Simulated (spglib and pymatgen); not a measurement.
Nd4MgIr: one structure

```yaml
crystal:
  lattice:
    - [0.00000, 7.07984, 7.07984]
    - [7.07984, 0.00000, 7.07984]
    - [7.07984, 7.07984, 0.00000]
  atoms:
    - { symbol: Nd, position: [0.21263, 0.59579, 0.59579] }
    - { symbol: Nd, position: [0.59579, 0.21263, 0.59579] }
    - { symbol: Nd, position: [0.59579, 0.59579, 0.21263] }
    - { symbol: Nd, position: [0.59579, 0.59579, 0.59579] }
    - { symbol: Nd, position: [0.06153, 0.06153, 0.43847] }
    - { symbol: Nd, position: [0.43847, 0.06153, 0.06153] }
    - { symbol: Nd, position: [0.43847, 0.43847, 0.06153] }
    - { symbol: Nd, position: [0.06153, 0.43847, 0.43847] }
    - { symbol: Nd, position: [0.43847, 0.06153, 0.43847] }
    - { symbol: Nd, position: [0.06153, 0.43847, 0.06153] }
    - { symbol: Nd, position: [0.81117, 0.18883, 0.18883] }
    - { symbol: Nd, position: [0.81117, 0.81117, 0.18883] }
    - { symbol: Nd, position: [0.18883, 0.81117, 0.81117] }
    - { symbol: Nd, position: [0.18883, 0.18883, 0.81117] }
    - { symbol: Nd, position: [0.18883, 0.81117, 0.18883] }
    - { symbol: Nd, position: [0.81117, 0.18883, 0.81117] }
    - { symbol: Mg, position: [0.82856, 0.82856, 0.82856] }
    - { symbol: Mg, position: [0.51432, 0.82856, 0.82856] }
    - { symbol: Mg, position: [0.82856, 0.51432, 0.82856] }
    - { symbol: Mg, position: [0.82856, 0.82856, 0.51432] }
    - { symbol: Ir, position: [0.39135, 0.82595, 0.39135] }
    - { symbol: Ir, position: [0.39135, 0.39135, 0.82595] }
    - { symbol: Ir, position: [0.39135, 0.39135, 0.39135] }
    - { symbol: Ir, position: [0.82595, 0.39135, 0.39135] }
```

**Question.** Compute the reciprocal basis b1, b2, b3 (a_i·b_j = 2π δ_ij).

**Answer.** rows in 1/Å:
```
-0.4437   0.4437   0.4437
 0.4437  -0.4437   0.4437
 0.4437   0.4437  -0.4437
```

Zone volume 0.3495 Å⁻³.

**Question.** Reduce the Γ-centred 4×4×4 Monkhorst–Pack mesh by symmetry and time reversal: how many points are left?

**Answer.** 8 of 64.

**Question.** Which high-symmetry points and path would a band plot use?

**Answer.** Several could match; the one computed here: the path of Hinuma et al. (seekpath, lattice type cF2): Γ–X, X–U, K–Γ, Γ–L, L–W, W–X.

```
point      k1      k2      k3
-----  ------  ------  ------
Γ      0.0000  0.0000  0.0000
X      0.5000  0.0000  0.5000
U      0.6250  0.2500  0.6250
K      0.3750  0.3750  0.7500
L      0.5000  0.5000  0.5000
W      0.5000  0.2500  0.7500
```

The structure is the DFT-relaxed one (GGA, GGA+U or r2SCAN) of Materials Project entry mp-567342. Worked out with spglib and pymatgen to 0.01 Å.
